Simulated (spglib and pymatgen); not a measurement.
## MgCu2O3 in Pmmn

```cif
data_Cu4Mg2O6
_chemical_formula_sum 'Mg2 Cu4 O6'
_space_group_name_H-M_alt 'Pmmn :1'
_space_group_IT_number 59
_space_group_name_Hall 'P 2 2ab -1ab'
_cell_length_a 4.06186
_cell_length_b 9.45429
_cell_length_c 3.23389
_cell_angle_alpha 90.000
_cell_angle_beta 90.000
_cell_angle_gamma 90.000
loop_
_space_group_symop_operation_xyz
  'x, y, z'
  '-x, -y, z'
  'x+1/2, -y+1/2, -z'
  '-x+1/2, y+1/2, -z'
  '-x+1/2, -y+1/2, -z'
  'x+1/2, y+1/2, -z'
  '-x, y, z'
  'x, -y, z'
loop_
_atom_site_label
_atom_site_type_symbol
_atom_site_symmetry_multiplicity
_atom_site_Wyckoff_symbol
_atom_site_fract_x
_atom_site_fract_y
_atom_site_fract_z
_atom_site_occupancy
Mg1 Mg 2 a 0.00000 0.00000 0.38186 1
Cu1 Cu 4 e 0.00000 0.33621 0.16252 1
O1 O 4 e 0.50000 0.34688 0.10961 1
O2 O 2 b 0.50000 0.00000 0.49232 1
```

Task: Do the factor-group analysis of the Γ-point phonons.

Result: Point group mmm, 12 atoms in the primitive cell, 36 modes. Γ = 6Ag + 2B1g + 4B2g + 6B3g + 2Au + 6B1u + 6B2u + 4B3u. Acoustic: B1u + B2u + B3u. IR active: 5B1u + 5B2u + 3B3u. Raman active: 6Ag + 2B1g + 4B2g + 6B3g. Silent: 2Au. (Labels as in phonopy's character tables, standard setting.)

Task: Which tensor components does the point group allow?

Result: 
| Quantity | Result |
|---|---|
| Point group | mmm |
| Centre of inversion | yes |
| Chiral (Sohncke) group | no |
| Spontaneous polarisation | forbidden |
| Dielectric tensor | 3 independent; non-zero ε11, ε22, ε33 |
| Piezoelectric tensor | all zero |
| Elastic tensor | 9 independent; non-zero C11, C12, C13, C22, C23, C33, C44, C55, C66 |

(Cartesian frame: a along x, b in the xy plane; Voigt indices.)

Coordinates from mp-27226 of the Materials Project (computed, not measured). Worked out with spglib and pymatgen to 0.01 Å.
